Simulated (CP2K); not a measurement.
CP2K 2026.2, DFT, PBE, Gaussian and plane waves, DZVP-MOLOPT bases, GTH-PBE potentials: GaAgSnSe4, supercell, atoms displaced (from the phase in space group 82, mp-1224848) (GaSe4AgSn), 7 atoms. Basis and mesh were picked for this test and aren't claimed converged.

```json
{
  "cell": "6.95, 6.95, 6.95 Å; 128.5, 128.5, 75.8°",
  "distance_to_the_nearest_atom": "2.42 to 2.63 Å",
  "task": "scf",
  "basis": "Ga=DZVP-MOLOPT-SR-GTH-q13 Se=DZVP-MOLOPT-SR-GTH-q6 Ag=DZVP-MOLOPT-SR-GTH-q11 Sn=DZVP-MOLOPT-SR-GTH-q4",
  "GLOBAL/RUN_TYPE": "ENERGY_FORCE",
  "GLOBAL/PRINT_LEVEL": "LOW",
  "QS/METHOD": "GPW",
  "QS/EPS_DEFAULT": "1e-12",
  "MGRID/CUTOFF": "500 Ry",
  "MGRID/REL_CUTOFF": "50 Ry",
  "SCF/SCF_GUESS": "ATOMIC",
  "SCF/EPS_SCF": "1e-06",
  "SCF/MAX_SCF": "150",
  "SCF/DIAGONALIZATION/ALGORITHM": "STANDARD",
  "SCF/ADDED_MOS": "6",
  "SCF/SMEAR/METHOD": "FERMI_DIRAC",
  "SCF/SMEAR/ELECTRONIC_TEMPERATURE": "[K] 300",
  "KPOINTS/SCHEME": "MONKHORST-PACK 4 4 4",
  "KPOINTS/GAMMA_CENTERED": "T",
  "GLOBAL/PREFERRED_DIAG_LIBRARY": "ELPA (default)",
  "MGRID/NGRIDS": "4 (default)",
  "basis_functions": "115"
}
```

Settings of this run: SCF/MIXING/METHOD = BROYDEN_MIXING, SCF/MIXING/ALPHA = 0.4, SCF/MIXING/NBUFFER = 8, SCF/MIXING/NSKIP = 0, SCF/MIXING/BETA = 2.5; 2 ranks.

```
step       method  convergence  change of energy (Ha)
----  -----------  -----------  ---------------------
1     NoMix/Diag.   1.19981185              -1.53E+02
2     Broy./Diag.   0.02165678               4.86E-02
3     Broy./Diag.   0.12686105               2.78E-01
4     Broy./Diag.   0.03173861              -7.12E-02
5     Broy./Diag.   0.01702552              -1.11E-01
6     Broy./Diag.   0.00992115              -6.10E-02
7     Broy./Diag.   0.00220534              -1.24E-02
8     Broy./Diag.   0.00376270               3.18E-02
9     Broy./Diag.   0.00032583               1.09E-02
10    Broy./Diag.   0.00055409              -2.69E-03
11    Broy./Diag.   0.00050152              -7.85E-03
12    Broy./Diag.   0.00015641              -3.03E-03
13    Broy./Diag.   0.00018342              -2.04E-03
14    Broy./Diag.   0.00004228               1.16E-04
15    Broy./Diag.   0.00005799               2.53E-04
16    Broy./Diag.   0.00007776               3.13E-04
17    Broy./Diag.   0.00001622               1.07E-04
18    Broy./Diag.   0.00004586               6.78E-05
19    Broy./Diag.   0.00000609               1.22E-04
20    Broy./Diag.   0.00000540               7.45E-05
21    Broy./Diag.   0.00000291               3.15E-06
22    Broy./Diag.   0.00000128              -1.50E-05
23    Broy./Diag.   0.00000210              -8.52E-06
24    Broy./Diag.   0.00000097               5.88E-06
```

It converged after 24 SCF steps.

Problem. Which change of one setting makes this cycle converge in far fewer steps?

Solution. Several could match; the one computed here: SCF/MIXING/BETA = 0.5 (default) (12 SCF steps), all else kept. The first change moves the result by: energy under 0.001 meV/atom, forces (largest component) 0.0022 meV/Å. Counts are of single runs.
